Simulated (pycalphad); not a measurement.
All values are pycalphad results on the COST 507 light-alloy database (1999) (1 atm), not direct measurements. The data set is of 1999 and partly superseded. Phase fractions are per mole of atoms. Diffusion is slow at the low end, where real alloys seldom reach equilibrium.

Q: Give the equilibrium state of W-16.05Ti (at.%) at 3077 °C.

A: bcc, fraction 0.566, with 6.3 Ti at.%; liquid, fraction 0.434, with 28.8 Ti at.%.

Q: Give the equilibrium state of W-16.05Ti (at.%) at 277 °C.

A: bcc, fraction 0.989, with 15.1 Ti at.%; hcp, fraction 0.011, with >99.99 Ti at.%.
